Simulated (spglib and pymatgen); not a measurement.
This cell was written in a non-standard basis with a shifted origin.

```
CELL_PARAMETERS angstrom
      0.00000    -8.39775     0.00000
      0.00000     8.39775     3.24808
     -8.39775     0.00000    -3.24808
ATOMIC_POSITIONS crystal
  B  0.24033 0.46044 0.85163
  B  0.47657 0.19668 0.58787
  B  0.71281 0.69668 0.08787
  B  0.47657 0.96044 0.35163
  Co 0.76655 0.64815 0.53934
  Co 0.62737 0.79895 0.69014
  Co 0.97657 0.57856 0.46975
  Co 0.76655 0.29895 0.19014
  Co 0.18659 0.85817 0.74936
  Co 0.62737 0.00897 0.90016
  Co 0.97657 0.07856 0.96975
  Co 0.32577 0.35817 0.24936
  Co 0.18659 0.50897 0.40016
  Co 0.32577 0.14815 0.03934
  Ta 0.97657 0.07856 0.46975
  Ta 0.82681 0.25368 0.64487
  Ta 0.47657 0.75368 0.14487
  Ta 0.47657 0.40344 0.79463
  Ta 0.97657 0.57856 0.96975
  Ta 0.12633 0.90344 0.29463
```

### Question
Find the space group, the conventional cell and the occupied Wyckoff positions.

### Answer
Tetragonal, point group 4/mmm, Pearson symbol tP20; the primitive cell holds 20 atoms. Sites, in one of the equivalent choices of origin:

Space group P4/mbm (No. 127); a = b = 8.3978 Å, c = 3.2481 Å, α = β = γ = 90.00°

```
atom  site  symmetry       x       y       z
----  ----  --------  ------  ------  ------
Ta      2a     4/m..  0.0000  0.0000  0.0000
Ta      4g      m.2m  0.3249  0.1751  0.0000
Co      2c      m.mm  0.0000  0.5000  0.5000
Co      8j       m..  0.0696  0.2204  0.5000
B       4g      m.2m  0.1181  0.3819  0.0000
```

Coordinates from mp-1189575 of the Materials Project (computed, not measured). By spglib and pymatgen, symprec 0.01 Å.
